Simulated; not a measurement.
Dissociation curve of FBe (cation, charge +1), lowest singlet found (which spin is the ground state isn't settled by this scan).

- RKS-CAM-B3LYP = restricted CAM-B3LYP/cc-pVDZ
- FCI = full CI/cc-pVDZ, frozen core

Energies relative to the lowest point of each curve between 1.20 and 1.66 Å, where full CI is lowest, in eV:

```tsv
R / Å	RKS-CAM-B3LYP
1.11	2.145
1.20	0.708
1.32	0.012
1.39	0.000
1.44	0.107
1.59	0.786
1.66	1.209
1.74	1.729
1.83	2.330
1.92	2.925
2.07	3.859
2.69	6.631
```

Estimate the FCI values at these points.

1.11: 2.414; 1.20: 0.873; 1.32: 0.066; 1.39: 0.000; 1.44: 0.073; 1.59: 0.665; 1.66: 1.053; 1.74: 1.536; 1.83: 2.094; 1.92: 2.641; 2.07: 3.467; 2.69: 5.111 (eV).

The scan ran from 1.11 to 5.19 Å; beyond the distances shown full CI changes its symmetry label. The restricted form behind RKS-CAM-B3LYP keeps the bonding electrons paired and can't separate into open-shell fragments.
